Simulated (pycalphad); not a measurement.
Effect of Sn content in Al-Zn-Sn

All values are pycalphad results on the COST 507 light-alloy database (1999) (1 atm), not direct measurements. The database dates from 1999; later assessments differ in places, in temperatures and in the compounds included. Amounts are mole fractions of atoms.

Q: One of these alloys has its liquidus at 606 °C, its solidus at 226 °C, and holds FCC_A1 0.86, LIQUID 0.14 at 327 °C. Which?
A. Al-0.8664Zn-23.6Sn (wt.%)
B. Al-0.56Zn-61.01Sn (wt.%)
C. Al-0.7328Zn-39.91Sn (wt.%)
D. Al-0.9533Zn-12.98Sn (wt.%)

A: C, Al-0.7328Zn-39.91Sn (wt.%). The others: Al-0.9533Zn-12.98Sn (wt.%), liquidus 640, solidus 226; Al-0.8664Zn-23.6Sn (wt.%), liquidus 625, solidus 226; Al-0.56Zn-61.01Sn (wt.%), liquidus 591, solidus 225

FCC_A1 is fcc.
